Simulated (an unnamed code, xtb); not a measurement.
GFN2-xTB against PBE0-D3(BJ) for Ga(Me)3(NH3), multiplicity 1. Each level is taken at its own relaxed geometries (xtb for GFN2-xTB; the unnamed code for the rest; where no basis is named, def2-TZVP; DFT functionals carry a dispersion term only where D3 is named).

The structure compared is the lowest at PBE0-D3(BJ) among those that both levels reach and that pass the checks made (modes over 15 cm⁻¹, clear bonding, no singlet with degenerate open orbitals and, where defined, T1 under 0.022 for singlets or 0.03 for open shells and <S²> within 0.1 of the pure value). Its geometry at PBE0-D3(BJ):

```xyz
17

Ga     0.1123    -0.3123    -0.0162
C     -0.6639    -0.9912     1.6920
H     -0.2856    -0.4477     2.5631
H     -0.4028    -2.0436     1.8366
H     -1.7565    -0.9310     1.7025
C     -0.7708    -0.8525    -1.7219
H     -0.4460    -0.2394    -2.5681
H     -1.8617    -0.7943    -1.6594
H     -0.5219    -1.8891    -1.9672
C      2.0679     0.0813    -0.0614
H      2.6417    -0.8484    -0.1181
H      2.4047     0.6079     0.8367
H      2.3490     0.6813    -0.9323
N     -0.6258     1.7419     0.0903
H     -0.3298     2.2719    -0.7213
H     -0.2724     2.2075     0.9183
H     -1.6386     1.7578     0.1264
```
Charge 0, spin multiplicity 1.

```json
[
 {"quantity": "mean C–Ga bond (Å)", "GFN2-xTB": "2.038", "PBE0-D3(BJ)": "1.995", "GFN2-xTB − PBE0-D3(BJ)": "+0.043"},
 {"quantity": "mean C–H bond (Å)", "GFN2-xTB": "1.094", "PBE0-D3(BJ)": "1.094", "GFN2-xTB − PBE0-D3(BJ)": "0.000"},
 {"quantity": "mean N–Ga bond (Å)", "GFN2-xTB": "2.246", "PBE0-D3(BJ)": "2.185", "GFN2-xTB − PBE0-D3(BJ)": "+0.060"},
 {"quantity": "mean N–H bond (Å)", "GFN2-xTB": "1.016", "PBE0-D3(BJ)": "1.014", "GFN2-xTB − PBE0-D3(BJ)": "+0.003"},
 {"quantity": "highest mode (cm⁻¹)", "GFN2-xTB": "3404", "PBE0-D3(BJ)": "3624", "GFN2-xTB − PBE0-D3(BJ)": "-219"},
 {"quantity": "harmonic zero-point energy (kcal/mol)", "GFN2-xTB": "86.60", "PBE0-D3(BJ)": "90.96", "GFN2-xTB − PBE0-D3(BJ)": "-4.35"}
]
```

The ab initio and DFT runs are restricted. Only some starts were tried; other isomers or loose complexes may lie lower. Modes are matched by rank, not by symmetry. 

PBE0-D3(BJ) is itself an approximate functional, so these are differences between two approximations. Differences are taken before rounding.
Bonds are judged by distance (1.2 times the sum of covalent radii, 1.32 for bridging hydrogen, 1.5 where pieces are held stiffly; atoms across a flat four-ring of two O, N, S or halogen bridges, and doubly bridged s-block atoms, are not joined).
